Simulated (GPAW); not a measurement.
## Several settings converged on HfN (I4mm, 2 atoms in the cell)

```
CELL_PARAMETERS angstrom
      0.00000     2.24870     2.24870
      2.24870     0.00000     2.24870
      2.24870     2.24870     0.00000
ATOMIC_POSITIONS crystal
  Hf 0.01112 0.01112 0.98888
  N  0.50000 0.50000 0.50000
```

Base method: PBEsol, GPAW PAW datasets PBEsol (made by gpaw-setup) (plane waves; GPAW).

Base settings: mode = pw; ecut = 950 eV; xc = PBEsol; kpts = 6 6 6; mesh shift (steps) = 0 0 0; occupations.name = fermi-dirac; occupations.width = 0.1 eV; nbands = -10; convergence.density = 1e-05 e/electron; symmetry.symmorphic = false.

The count of work is k-points × plane waves × bands × iterations; it is no time. 

**The k-point mesh at a smearing width of 0.02 eV**

In this ladder: occupations.width = 0.02 eV.

```csv
kpts,free energy less the last step's (meV/atom),largest difference of a force vector from the last step's (eV/Å),count of work / last
5 5 5,-6.89,0.001,0.031
6 6 6,-19.38,0.012,0.035
8 8 8,7.79,0.001,0.076
11 11 11,2.37,0.017,0.15
17 17 17,0.15,0.006,0.78
20 20 20,0.00,0.000,1.0
```

Coarsest kpts that holds the forces within 0.01 eV/Å: not settled: the last two steps still differ by 0.006 eV/Å, over half the tolerance, so the ladder does not show it.

Coarsest kpts that holds the free energy within 5 meV/atom of the last step, with all finer ones: 11 11 11, at 0.15 of the last step's count of work; the step before is off by 7.8 meV/atom.

**The width of Gaussian smearing**

In this ladder: kpts = 10 10 10; occupations.name = methfessel-paxton; occupations.order = 0.

Narrow widths need finer meshes than wide ones, so the last steps can hold mesh noise.

| occupations.width | free energy less the last step's (meV/atom) | energy extrapolated to zero width less the last step's (meV/atom) |
|---|---|---|
| 1 eV | -74.34 | -4.38 |
| 0.5 eV | -19.65 | -1.36 |
| 0.3 eV | -6.81 | -0.24 |
| 0.1 eV | 0.00 | 0.00 |

Widest occupations.width that holds the free energy within 5 meV/atom: not settled: the last two steps still differ by 6.8 meV/atom, over half the tolerance, so the ladder does not show it.

Widest occupations.width that holds the energy extrapolated to zero width within 1 meV/atom of the last step, with all finer ones: 0.3 eV; the step before is off by 1.4 meV/atom.

The extrapolation to zero width removes most of the smearing's effect on the energy.

**The setting conv density**

Moved along: convergence.energy, convergence.eigenstates.

The mesh stays at the base's, so the ladder's end is converged at best in this setting alone.

| convergence.density | largest difference of a force vector from the last step's (eV/Å) |
|---|---|
| 0.001 e/electron | 0.031 |
| 0.0001 e/electron | 0.003 |
| 1e-05 e/electron | 0.000 |
| 1e-06 e/electron | 0.000 |
| 1e-07 e/electron | 0.000 |

Coarsest convergence.density that holds the forces within 0.01 eV/Å of the last step, with all finer ones: 0.0001 e/electron; the step before is off by 0.031 eV/Å.

On the base run: the starting cell has typed, rounded lattice constants, without a prior relaxation at this level. Its lattice was rescaled by up to half a per cent. One atom was moved a little off its site on purpose.
